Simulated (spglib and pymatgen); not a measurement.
The cell below is in an arbitrary setting: basis, origin, orientation and order of atoms are not standard.

```xyz
22
Lattice="5.5871 5.5871 0.0000 -5.5871 -5.5871 -11.1741 0.0000 5.5871 5.5871" Properties=species:S:1:pos:R:3 pbc="T T T"
F      0.7006     0.8788    -4.8221
F      3.4941     3.6723    -0.9286
F      0.1506     3.6723    -4.2721
F      0.7006     4.2223    -1.4786
F     -2.0929    -1.9147    -7.6157
F      0.7006     3.1223    -7.0657
F     -1.5429     0.8788    -7.0657
F      2.9442     6.4658    -1.4786
F      0.7006     0.8788    -9.3092
F      3.4941     5.9159     1.3149
F     -2.0929     1.4288    -4.2721
F      1.2506     3.6723     1.3149
Hg    -0.6961    -0.5180    -2.8754
Hg     2.0974     2.2756    -2.8754
Hg    -3.4897    -0.5180    -5.6689
Hg    -0.6961     2.2756    -0.0818
Mn    -0.6961     2.2756    -5.6689
Mn    -3.4897    -3.3115    -8.4624
Mn     2.0974     5.0691    -0.0818
Mn    -0.6961    -0.5180    -8.4624
S     -2.0929    -1.9147    -4.2721
S      0.7006     0.8788    -1.4786
```

Find the space group, the conventional cell and the occupied Wyckoff positions.

Cubic, point group m-3m, Pearson symbol cF88; the primitive cell holds 22 atoms. Sites, in one of the equivalent choices of origin:

Space group Fd-3m, origin choice 1 (No. 227); a = 11.174 Å, b = 11.174 Å, c = 11.174 Å, α = 90.00°, β = 90.00°, γ = 90.00°

```json
[
 {"atom": "Mn", "site": "16c", "symmetry": ".-3m", "x": "0.1250", "y": "0.1250", "z": "0.1250"},
 {"atom": "Hg", "site": "16d", "symmetry": ".-3m", "x": "0.6250", "y": "0.6250", "z": "0.6250"},
 {"atom": "S", "site": "8b", "symmetry": "-43m", "x": "0.5000", "y": "0.5000", "z": "0.5000"},
 {"atom": "F", "site": "48f", "symmetry": "2.mm", "x": "0.0000", "y": "0.0000", "z": "0.2008"}
]
```

The structure is the DFT-relaxed one (GGA, GGA+U or r2SCAN) of Materials Project entry mp-17745. Worked out with spglib and pymatgen to 0.01 Å.
